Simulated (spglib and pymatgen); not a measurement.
Space group P4/mmm (No. 123); a = 3.937 Å, b = 3.937 Å, c = 7.966 Å, α = 90.00°, β = 90.00°, γ = 90.00°

| atom | site | symmetry | x | y | z |
|---|---|---|---|---|---|
| Eu | 1a | 4/mmm | 0.0000 | 0.0000 | 0.0000 |
| Ta | 2h | 4mm | 0.5000 | 0.5000 | 0.2600 |
| O | 1d | 4/mmm | 0.5000 | 0.5000 | 0.5000 |
| O | 1c | 4/mmm | 0.5000 | 0.5000 | 0.0000 |
| O | 4i | 2mm. | 0.0000 | 0.5000 | 0.2303 |

Task: Do the factor-group analysis of the Γ-point phonons.

Result: Point group 4/mmm, 9 atoms in the primitive cell, 27 modes. Γ = 2A1g + B1g + 3Eg + 5A2u + B2u + 6Eu. Acoustic: A2u + Eu. IR active: 4A2u + 5Eu. Raman active: 2A1g + B1g + 3Eg. Silent: B2u. (Labels as in phonopy's character tables, standard setting.)

Structure: Materials Project mp-20092, relaxed with DFT. Worked out with spglib and pymatgen to 0.01 Å.
